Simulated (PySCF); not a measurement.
Gas-phase reaction: GaCl + GaCl₃ = 2 GaCl₂

Method: PySCF energies plus ideal-gas RRHO corrections (1 bar). † marks an energy on the PBE0/def2-TZVP geometry and frequencies; other levels use their own. Open shells (unrestricted): GaCl₂ (multiplicity 2); the rest are closed-shell singlets. Ga: all electrons, no relativistic terms. GaCl₂: computed as isolated molecules; such fragments, hydroxides, amides, oligomers or adducts are transient or little studied in the gas.

| level | ΔH°(298 K), kJ |
|---|---|
| BLYP/def2-TZVP† | 185 |
| PBE/def2-TZVP† | … |
| PBE0/def2-QZVP† | 182 |
| PBE0/def2-TZVP | 182 |
| LDA/def2-TZVP† | … |

Problem. Some entries are withheld; supply them.

Solution. 
- PBE/def2-TZVP†, ΔH°(298 K), kJ: 180
- LDA/def2-TZVP†, ΔH°(298 K), kJ: 194
